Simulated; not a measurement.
# A ZnS/MgS heterostructure: alignment and tunnelling, part 2 of 2

Wanted: offsets, T(E) and decay with thickness for ZnS/MgS. The lead is ZnS zinc blende(111) and the layer set into it MgS zinc blende(111), on a common net of side 3.942 Å (+2.3 % and -2.2 % against typed lattice constants near PBE's). Layer spacings come from each crystal relaxed along the normal on that net, and the joins take the mean spacing. The first steps treat the bulk crystals alone. r2SCAN has lattice constants of its own, so the true strain differs.

r2SCAN DFT, plane waves, PAW files (the session's first sound run).

So far, slowest decay in the lead, at its filling level (Å⁻¹): step 6 (T(E) of the stack, stack ZnS 12 / MgS 2, barrier thickness …) 0.166.

### Step 8. Transmission through the layer, stack ZnS 12 / MgS 8, barrier thickness 13.18 Å

System of this step: ZnS (12) / MgS (8). The cell holds 20 atoms: 10 S, 6 Zn and 4 Mg. Its edges and angles: a = 3.942 Å, b = 3.942 Å, c = 31.602 Å, α = 93.6°, β = 86.4°, γ = 120.0°. Regions: 0: ZnS, 12 atoms (6 S and 6 Zn); 1: MgS, 8 atoms (4 S and 4 Mg). The structure's axis is c.

File input.yaml:

```yaml
crystal:
  lattice:
    - [3.942, 0.0, 0.0]
    - [-1.971, 3.4138721417, 0.0]
    - [1.971, -1.1379573806, 31.5197679247]
  atoms:
    - { symbol: S, position: [0.0, 0.0, 0.0] }
    - { symbol: Zn, position: [0.3258413117, 0.6741586883, 0.0224760649] }
    - { symbol: S, position: [0.3010935749, 0.6989064251, 0.0967192752] }
    - { symbol: Zn, position: [0.6269348866, 0.3730651134, 0.1191953401] }
    - { symbol: S, position: [0.6021871499, 0.3978128501, 0.1934385504] }
    - { symbol: Zn, position: [-0.0719715384, 0.0719715384, 0.2159146153] }
    - { symbol: S, position: [-0.0967192752, 0.0967192752, 0.2901578256] }
    - { symbol: Zn, position: [0.2291220365, 0.7708779635, 0.3126338905] }
    - { symbol: S, position: [0.2043742997, 0.7956257003, 0.3868771009] }
    - { symbol: Zn, position: [0.5302156114, 0.4697843886, 0.4093531658] }
    - { symbol: S, position: [0.5054678746, 0.4945321254, 0.4835963761] }
    - { symbol: Zn, position: [-0.1686908137, 0.1686908137, 0.506072441] }
    - { symbol: S, position: [-0.1940014925, 0.1940014925, 0.5820044775] }
    - { symbol: Mg, position: [0.130231766, 0.869768234, 0.6093047019] }
    - { symbol: S, position: [0.1043581451, 0.8956418549, 0.6869255647] }
    - { symbol: Mg, position: [0.4285914036, 0.5714085964, 0.7142257891] }
    - { symbol: S, position: [0.4027177827, 0.5972822173, 0.7918466518] }
    - { symbol: Mg, position: [-0.2730489588, 0.2730489588, 0.8191468763] }
    - { symbol: S, position: [-0.2989225797, 0.2989225797, 0.896767739] }
    - { symbol: Mg, position: [0.0253106788, 0.9746893212, 0.9240679635] }
kpoints:
  mp_grid: { grid: [8, 8, 1] }
scf:
  occupations: { method: fixed }
  max_iter: 120
hamiltonian:
  xc: r2scan
output:
  eigenvalues: true
  transmission:
    leads: [[5, 7]]
    kpoints: [[0.0, 0.0]]
    e_range: [-1.5, 4.3]
    de: 0.07
  write_potential: true
  write_density: true
  volumetric_format: npy
```

Command:

```console
> dft run input.yaml --threads 4 --pin off --max-ram 8192MiB --backend cpu --events-out ev --progress --plain --runs-dir out
```

The job ended after 2.2 min (4 threads of Arm Neoverse N1, shared host; peak memory 2.5 GiB).

At the listed wavevectors the lead's channels close after +0.18 eV and open again at +2.49 eV (grid energies). At +2.69 eV, 0.2 eV over the upper of these grid energies, the mean transmission is 0.026, and at -0.02 eV it is 0.015. In the worse lead the potential repeats within 33 meV, which the program flags as too much for a lead, so a field runs through the lead, as a polar stacking gives, or the lead is short.

### Step 9. Transmission through the layer, stack ZnS 12 / MgS 10, barrier thickness 16.48 Å

System of this step: ZnS (12) / MgS (10). The cell holds 22 atoms: 11 S, 6 Zn and 5 Mg. Its edges and angles: a = 3.942 Å, b = 3.942 Å, c = 34.901 Å, α = 86.8°, β = 93.2°, γ = 120.0°. Regions: 0: ZnS, 12 atoms (6 S and 6 Zn); 1: MgS, 10 atoms (5 S and 5 Mg). The structure's axis is c.

File input.yaml:

```yaml
crystal:
  lattice:
    - [3.942, 0.0, 0.0]
    - [-1.971, 3.4138721417, 0.0]
    - [-1.971, 1.1379573806, 34.8268562431]
  atoms:
    - { symbol: S, position: [0.0, 0.0, 0.0] }
    - { symbol: Zn, position: [0.3401139276, 0.6598860724, 0.0203417829] }
    - { symbol: S, position: [0.362511669, 0.637488331, 0.0875350071] }
    - { symbol: Zn, position: [0.7026255967, 0.2973744033, 0.10787679] }
    - { symbol: S, position: [0.7250233381, 0.2749766619, 0.1750700142] }
    - { symbol: Zn, position: [0.0651372657, -0.0651372657, 0.1954117971] }
    - { symbol: S, position: [0.0875350071, -0.0875350071, 0.2626050213] }
    - { symbol: Zn, position: [0.4276489347, 0.5723510653, 0.2829468042] }
    - { symbol: S, position: [0.4500466761, 0.5499533239, 0.3501400284] }
    - { symbol: Zn, position: [0.7901606038, 0.2098393962, 0.3704818113] }
    - { symbol: S, position: [0.8125583452, 0.1874416548, 0.4376750355] }
    - { symbol: Zn, position: [0.1526722728, -0.1526722728, 0.4580168184] }
    - { symbol: S, position: [0.1755795004, -0.1755795004, 0.5267385013] }
    - { symbol: Mg, position: [0.5171487837, 0.4828512163, 0.5514463512] }
    - { symbol: S, position: [0.5405654976, 0.4594345024, 0.6216964927] }
    - { symbol: Mg, position: [0.8821347809, 0.1178652191, 0.6464043427] }
    - { symbol: S, position: [0.9055514947, 0.0944485053, 0.7166544842] }
    - { symbol: Mg, position: [0.2471207781, -0.2471207781, 0.7413623342] }
    - { symbol: S, position: [0.2705374919, -0.2705374919, 0.8116124757] }
    - { symbol: Mg, position: [0.6121067752, 0.3878932248, 0.8363203257] }
    - { symbol: S, position: [0.6355234891, 0.3644765109, 0.9065704672] }
    - { symbol: Mg, position: [0.9770927724, 0.0229072276, 0.9312783172] }
kpoints:
  mp_grid: { grid: [8, 8, 1] }
scf:
  occupations: { method: fixed }
  max_iter: 120
hamiltonian:
  xc: r2scan
output:
  eigenvalues: true
  dos: { projected: true, e_range: [-5, 7], de: 0.05 }
  transmission:
    leads: [[5, 7]]
    kpoints: [[0.0, 0.0]]
    e_range: [-1.5, 4.3]
    de: 0.07
  write_potential: true
  write_density: true
  volumetric_format: npy
checkpoint:
  write: b10.run
  compress: false
  write_wavefunctions: false
```

Elapsed: 2.7 min, on 4 threads; peak memory 2.8 GiB; 11 min of CPU time.

At the listed wavevectors the lead's channels close after +0.18 eV and open again at +2.49 eV (grid energies). At +2.69 eV, 0.2 eV over the upper of these grid energies, the mean transmission is 0.0062, and at -0.02 eV it is 0.0038. In the worse lead the potential repeats within 37 meV, which the program flags as too much for a lead, so a field runs through the lead, as a polar stacking gives, or the lead is short.

### Step 10. The series together

Times are for 4 threads of Arm Neoverse N1, shared host. The runs compared:

```tsv
no.	barrier thickness (Å)	potential step in the lower lead (meV)	time	memory (GiB)
1	3.25	10	72 s	1.5
2	9.87	27.5	57 s	1.9
3	13.18	32.9	2.2 min	2.5
4	16.48	37.1	2.7 min	2.8
```

The runs together. Transmission, mean over the listed wavevectors against energy, zero at the highest filled level on the SCF mesh:

```tsv
energy (eV)	3.25	9.87	13.18	16.48
-1.5000	0.760	0.777	0.988	0.714
-1.2200	0.763	0.509	0.693	0.973
-1.0100	1.61	0.356	0.340	0.411
-0.9400	2.06	0.360	0.268	0.264
-0.8000	1.65	1.26	1.91	0.877
-0.7300	1.50	1.66	0.714	1.27
-0.5200	1.17	0.163	0.0671	0.0279
-0.2400	0.804	0.0944	0.0296	0.00905
-0.0300	0.524	0.0555	0.0151	0.00397
0.2500	0	0	0	0
0.5300	0	0	0	0
0.7400	0	0	0	0
1.0200	0	0	0	0
1.2300	0	0	0	0
1.5100	0	0	0	0
1.7200	0	0	0	0
2.0000	0	0	0	0
2.2800	0	0	0	0
2.4900	0.850	0.0148	0.00182	2.9e-4
2.7700	0.956	0.140	0.0360	0.00897
2.9800	0.970	0.191	0.0590	0.0174
3.0500	0.971	0.198	0.0651	0.0205
3.2600	0.935	0.184	0.0709	0.0274
3.4700	0.741	0.0729	0.0343	0.0176
3.7500	0	0	0	0
4.0300	0	0	0	0
```

### Step 11. Aligning the bands

This step: Band offsets by the line-up of averaged potentials, r2SCAN DFT, plane waves, PAW files.

The middles of both crystals in the thickest stack are taken as bulk-like. The averaged potential there ties each bulk run's band edges to one scale.

File align.yaml:

```yaml
offset:
  left: { bulk: { run: ZnS.run }, window: [5.362, 11.459], period: 3.0486 }
  right: { bulk: { run: MgS.run }, window: [23.012, 28.506], period: 3.3071 }
  interface: { run: b10.run, axis: 3 }
```

Command:

```console
> dft align-bands align.yaml -- --threads 4 --pin off
```

The job ended after 0.15 s (4 threads).

This step gave:

- valence-band offset: -0.8291 eV
- conduction-band offset: 1.057 eV
- line-up of the mean potentials: 0.2568 eV
- climb of the potential across the left window: 0.07405 eV
- climb of the potential across the right window: -0.08311 eV

The valence offset is -0.83 eV. The program warns that the averaged potential varies by up to 0.083 eV inside a window, over its limit of 0.03 eV, so these middles are not quite bulk-like. The climbs have opposite signs, a built-in field, so the offset depends on where the windows lie. By hand: the valence edge lies +1.908 eV from the mean potential in the first crystal and +0.822 eV in the second, and the means differ by +0.257 eV across the join, so the offset is (+0.822) − (+1.908) + (+0.257) = -0.829 eV.

### Step 12. The alignment as a diagram

This step: Band alignment, r2SCAN DFT, plane waves, PAW files.

No new run: the edges on one scale.

The band alignment (eV, zero at the valence edge of the left side):

```tsv
	conduction bottom	valence top
ZnS (r2SCAN)	2.28	0.00
MgS (r2SCAN)	3.34	-0.83
```

### Step 13. Relaxation

This step: r2SCAN DFT, plane waves, PAW files.

System of this step: ZnS (12) / MgS (6). The cell holds 18 atoms: 9 S, 6 Zn and 3 Mg. Its edges and angles: a = 3.942 Å, b = 3.942 Å, c = 28.213 Å, α = 90.0°, β = 90.0°, γ = 120.0°. Regions: 0: ZnS, 12 atoms (6 S and 6 Zn); 1: MgS, 6 atoms (3 S and 3 Mg). The structure's axis is c.

The stack is relaxed at a fixed cell, since the spacings at the joins were only estimated. The total length stays as laid. The atoms in the middle of the lead are held.

File input.yaml:

```yaml
crystal:
  lattice:
    - [3.942, 0.0, 0.0]
    - [-1.971, 3.4138721417, 0.0]
    - [0.0, 0.0, 28.2126796064]
  atoms:
    - { symbol: S, position: [0.0, 0.0, 0.0] }
    - { symbol: Zn, position: [0.3333333333, 0.6666666667, 0.0251107076] }
    - { symbol: S, position: [0.3333333333, 0.6666666667, 0.1080567018] }
    - { symbol: Zn, position: [0.6666666667, 0.3333333333, 0.1331674095] }
    - { symbol: S, position: [0.6666666667, 0.3333333333, 0.2161134037] }
    - { symbol: Zn, position: [0.0, 0.0, 0.2412241113] }
    - { symbol: S, position: [0.0, 0.0, 0.3241701055] }
    - { symbol: Zn, position: [0.3333333333, 0.6666666667, 0.3492808132] }
    - { symbol: S, position: [0.3333333333, 0.6666666667, 0.4322268074] }
    - { symbol: Zn, position: [0.6666666667, 0.3333333333, 0.457337515] }
    - { symbol: S, position: [0.6666666667, 0.3333333333, 0.5402835092] }
    - { symbol: Zn, position: [0.0, 0.0, 0.5653942169] }
    - { symbol: S, position: [0.0, 0.0, 0.6502270014] }
    - { symbol: Mg, position: [0.3333333333, 0.6666666667, 0.6807273562] }
    - { symbol: S, position: [0.3333333333, 0.6666666667, 0.767446931] }
    - { symbol: Mg, position: [0.6666666667, 0.3333333333, 0.7979472859] }
    - { symbol: S, position: [0.6666666667, 0.3333333333, 0.8846668607] }
    - { symbol: Mg, position: [0.0, 0.0, 0.9151672155] }
kpoints:
  mp_grid: { grid: [8, 8, 1] }
scf:
  occupations: { method: fixed }
  max_iter: 120
hamiltonian:
  xc: r2scan
output:
  eigenvalues: false
  forces: true
relax:
  f_tol: 0.03
  max_steps: 40
  constraints: [{ sites: [2, 3, 4, 5, 6, 7, 8, 9] }]
```

Command:

```console
> dft run input.yaml --threads 4 --pin off --max-ram 8192MiB --backend cpu --events-out ev --progress --plain --runs-dir out
```

Run time: 2 min. Hardware: 4 threads; peak memory 1.8 GiB.

Step by step:

```tsv
step	energy less that of the first step (eV)	largest force component (eV/Å)
1	0.0000	0.4128
2	-0.0208	0.1429
3	-0.0234	0.0243
4	-0.0234	0.0244
```

The run keeps the 6 symmetry operations that it works with, so distortions that break them were not tested.

The atoms that moved most (Å):

```tsv
atom	dx	dy	dz	length
Mg18	0.000	0.000	-0.075	0.075
Mg14	0.000	0.000	-0.072	0.072
Mg16	0.000	0.000	-0.071	0.071
S17	0.000	0.000	-0.065	0.065
S15	0.000	0.000	-0.065	0.065
S13	0.000	0.000	-0.052	0.052
S1	0.000	0.000	-0.011	0.011
```

Numbers from this step:

```
free energy  : -33906.9259 eV
Fermi energy : 4.557 eV
```

The largest force component on a free atom ends at 0.024 eV/Å.

### Step 14. T(E) with relaxed joins, stack ZnS 12 / MgS 6, barrier thickness 9.87 Å

This step: r2SCAN DFT, plane waves, PAW files; ballistic transmission by layer matching, the first crystal as both leads.

T(E) again on the relaxed positions.

File input.yaml:

```yaml
crystal:
  lattice:
    - [3.942, 0.0, 0.0]
    - [-1.971, 3.4138721417, 0.0]
    - [0.0, 0.0, 28.2126796064]
  atoms:
    - { symbol: S, position: [0.0, 0.0, -0.0003753087] }
    - { symbol: Zn, position: [0.3333333333, 0.6666666667, 0.0252545953] }
    - { symbol: S, position: [0.3333333333, 0.6666666667, 0.1080567018] }
    - { symbol: Zn, position: [0.6666666667, 0.3333333333, 0.1331674095] }
    - { symbol: S, position: [0.6666666667, 0.3333333333, 0.2161134037] }
    - { symbol: Zn, position: [0.0, 0.0, 0.2412241113] }
    - { symbol: S, position: [0.0, 0.0, 0.3241701055] }
    - { symbol: Zn, position: [0.3333333333, 0.6666666667, 0.3492808132] }
    - { symbol: S, position: [0.3333333333, 0.6666666667, 0.4322268074] }
    - { symbol: Zn, position: [0.6666666667, 0.3333333333, 0.457337515] }
    - { symbol: S, position: [0.6666666667, 0.3333333333, 0.5401541295] }
    - { symbol: Zn, position: [0.0, 0.0, 0.5654711567] }
    - { symbol: S, position: [0.0, 0.0, 0.6483959641] }
    - { symbol: Mg, position: [0.3333333333, 0.6666666667, 0.678189035] }
    - { symbol: S, position: [0.3333333333, 0.6666666667, 0.765145019] }
    - { symbol: Mg, position: [0.6666666667, 0.3333333333, 0.7954452436] }
    - { symbol: S, position: [0.6666666667, 0.3333333333, 0.8823629498] }
    - { symbol: Mg, position: [0.0, 0.0, 0.9125257664] }
kpoints:
  mp_grid: { grid: [8, 8, 1] }
scf:
  occupations: { method: fixed }
  max_iter: 120
hamiltonian:
  xc: r2scan
output:
  eigenvalues: true
  transmission:
    leads: [[5, 7]]
    kpoints: [[0.0, 0.0]]
    e_range: [-1.5, 4.3]
    de: 0.07
  write_potential: true
  write_density: true
  volumetric_format: npy
```

Wall time 73 s (4 threads); peak memory 1.8 GiB.

This step gave:

| Item | Value |
| --- | --- |
| gap on the k-mesh | 2.619 eV |
| potential step in the lower lead | 16.8 meV |

One spin. The transmission, mean over the listed wavevectors by energy, zero at the highest filled level on the SCF mesh:

```tsv
energy (eV)	transmission, mean over the listed wavevectors
-1.50	0.611
-1.36	0.475
-1.22	0.368
-1.01	0.255
-0.87	0.853
-0.73	0.171
-0.59	0.133
-0.38	0.0939
-0.24	0.0721
-0.10	0.0511
-0.03	0.0406
0.04	0.0297
0.18	0.00630
0.39	0
0.53	0
0.67	0
0.81	0
0.95	0
1.16	0
1.30	0
1.44	0
1.58	0
1.79	0
1.93	0
2.07	0
2.21	0
2.35	0
2.56	0.0584
2.70	0.136
2.84	0.185
2.98	0.222
3.12	0.251
3.26	0.267
3.33	0.267
3.47	0.150
3.61	0.0427
3.75	0
3.96	0
4.10	0
4.24	0
```

At the listed wavevectors the lead's channels close after +0.18 eV and open again at +2.56 eV (grid energies). At +2.76 eV, 0.2 eV over the upper of these grid energies, the mean transmission is 0.16, and at -0.02 eV it is 0.039. In the worse lead the potential repeats within 17 meV, which the program lets pass.

### Step 15. The same cell, other settings

This step: r2SCAN DFT, plane waves, PAW files; ballistic transmission by layer matching, the first crystal as both leads; changed: kpoints.KSPACING = 60.

System of this step: ZnS (12) / MgS (2). The cell holds 14 atoms: 7 S, 6 Zn and 1 Mg. Its edges and angles: a = 3.942 Å, b = 3.942 Å, c = 21.718 Å, α = 95.2°, β = 84.8°, γ = 120.0°. Regions: 0: ZnS, 12 atoms (6 S and 6 Zn); 1: MgS, 2 atoms (1 S and 1 Mg). The structure's axis is c.

This run repeats an earlier one, its twin (the barrier run, ZnS 12 / MgS 2), with one setting changed (kpoints.KSPACING; files written aside). The setting was drawn as a possible misstep, on purpose. Where the input is shown as a difference, that is against the step before, not the twin.

File input.yaml:

```yaml
crystal:
  lattice:
    - [3.942, 0.0, 0.0]
    - [-1.971, 3.4138721417, 0.0]
    - [1.971, -1.1379573806, 21.5985029697]
  atoms:
    - { symbol: S, position: [0.0, 0.0, 0.0] }
    - { symbol: Zn, position: [0.3223998541, 0.6776001459, 0.0328004376] }
    - { symbol: S, position: [0.2862842529, 0.7137157471, 0.1411472412] }
    - { symbol: Zn, position: [0.6086841071, 0.3913158929, 0.1739476788] }
    - { symbol: S, position: [0.5725685059, 0.4274314941, 0.2822944824] }
    - { symbol: Zn, position: [-0.10503164, 0.10503164, 0.3150949201] }
    - { symbol: S, position: [-0.1411472412, 0.1411472412, 0.4234417236] }
    - { symbol: Zn, position: [0.1812526129, 0.8187473871, 0.4562421613] }
    - { symbol: S, position: [0.1451370117, 0.8548629883, 0.5645889649] }
    - { symbol: Zn, position: [0.4675368658, 0.5324631342, 0.5973894025] }
    - { symbol: S, position: [0.4314212646, 0.5685787354, 0.7057362061] }
    - { symbol: Zn, position: [-0.2461788812, 0.2461788812, 0.7385366437] }
    - { symbol: S, position: [-0.2831160117, 0.2831160117, 0.8493480352] }
    - { symbol: Mg, position: [0.0369371305, 0.9630628695, 0.8891886085] }
kpoints:
  mp_grid: { grid: [8, 8, 1] }
  KSPACING: 60
scf:
  occupations: { method: fixed }
  max_iter: 120
hamiltonian:
  xc: r2scan
output:
  eigenvalues: true
  transmission:
    leads: [[5, 7]]
    kpoints: [[0.0, 0.0]]
    e_range: [-1.5, 4.3]
    de: 0.07
  write_potential: true
  write_density: true
  volumetric_format: npy
```

The job ended after 0.05 s (4 threads; peak memory 0.02 GiB).

The run ended with an error.

The program's message: “Error: YAML parse error: error: line 23 column 3: unknown field `KSPACING`, expected one of mp_grid, list, band_path, initial_grid, further_shifts”

The change that led to it: kpoints.KSPACING = 60.

### Step 16. Summary of results

```json
{"valence-band offset (barrier less lead)": "-0.829 eV", "conduction-band offset (barrier less lead)": "1.06 eV"}
```

What this shows: On joins as laid the valence offset is -0.83 eV and the conduction offset +1.06 eV. The second crystal's gap straddles the lead's (type I), so it is a barrier for electrons and for holes. The averaged potential climbs by up to 0.083 eV across a window, a built-in field, so the offset depends on where it is read. Relaxing the joins moves the cell's gap from 2.61 to 2.62 eV. The offsets join the lowest edges, whatever their valley, so carriers of one wavevector can meet a higher barrier. r2SCAN still narrows gaps, if less than LDA and GGA do, and that error enters the offsets. The transmission is the mean over the listed wavevectors alone, without spin-orbit coupling.

[Logs are printed without paths, hosts, clocks, repeated set-up lines and the standing remarks that a program may print on its own settings, such as how far it seeks lower states.]

[Hosts, paths, dates, database ids (printed as entryN), source tags and the programs' standing remarks are cut or masked in the printed files.]
